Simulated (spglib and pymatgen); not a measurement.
Ba₄Na(BiO₄)₃: a form to analyse

```cif
data_Ba8Bi6Na2O24
_chemical_formula_sum 'Na2 Ba8 Bi6 O24'
_space_group_name_H-M_alt 'Im-3m'
_space_group_IT_number 229
_space_group_name_Hall '-I 4 2 3'
_cell_length_a 8.69932
_cell_length_b 8.69932
_cell_length_c 8.69932
_cell_angle_alpha 90.000
_cell_angle_beta 90.000
_cell_angle_gamma 90.000
loop_
_atom_site_label
_atom_site_type_symbol
_atom_site_symmetry_multiplicity
_atom_site_Wyckoff_symbol
_atom_site_fract_x
_atom_site_fract_y
_atom_site_fract_z
_atom_site_occupancy
Na1 Na 2 a 0.00000 0.00000 0.00000 1
Ba1 Ba 8 c 0.25000 0.25000 0.25000 1
Bi1 Bi 6 b 0.00000 0.00000 0.50000 1
O1 O 12 e 0.00000 0.00000 0.26508 1
O2 O 12 d 0.00000 0.25000 0.50000 1
```

Q: List the strongest reflections for Co Kα radiation (λ = 1.79026 Å).

A: Simulated powder pattern, Co Kα, λ = 1.79026 Å (kinematic, ideal powder, no thermal factors, no anomalous dispersion; the 30 strongest lines at most, above 1 %, up to 2θ = 90°):

```csv
2θ (°),d (Å),I/Imax (%),hkl
16.73,6.151,15,(110)
23.75,4.350,3.3,(200)
29.20,3.551,8.3,(211)
33.84,3.076,100,(220)
37.98,2.751,3.7,(310)
45.29,2.325,4.7,(321)
48.61,2.175,28,(400)
51.77,2.050,2.6,(411)+(330)
54.80,1.945,1.5,(420)
57.71,1.855,1.1,(332)
60.54,1.776,41,(422)
63.29,1.706,3.1,(431)+(510)
68.61,1.588,1.9,(521)
71.19,1.538,18,(440)
73.74,1.492,1.3,(530)+(433)
78.74,1.411,1.8,(532)+(611)
81.20,1.375,19,(620)
83.65,1.342,1.2,(541)
```

Coordinates from mp-559352 of the Materials Project (computed, not measured). (spglib and pymatgen; tolerance 0.01 Å.)
